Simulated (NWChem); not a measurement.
# C4H4ClF; SMILES C(=C)/C=C(/Cl)F

```xyz
10

C      0.4813    -3.1083     0.0000
C     -0.1860    -1.9306     0.0000
C      0.4590    -0.6310     0.0000
C     -0.2184     0.5416     0.0000
F     -1.5522     0.6036     0.0000
Cl     0.5195     2.1023     0.0000
H      1.5829    -3.1447     0.0000
H     -0.0551    -4.0684     0.0000
H     -1.2889    -1.9327     0.0000
H      1.5574    -0.5735     0.0000
```
Atoms are numbered in this order, from 1.

All runs: NWChem. Pople sets run with spherical d functions. The geometry was optimised at PBE-D3(BJ)/def2-SVP. Level: B3LYP/6-31G* with SMD (1 M gas to 1 M solution), gas-phase geometry.

Task: Order these by “solvation free energy (kcal/mol)”, lowest first: dimethyl sulfoxide; cyclohexanone; water; ethyl acetate.

Result: ethyl acetate (-2.8), cyclohexanone (-2.2), dimethyl sulfoxide (-1.1), water (1.6)
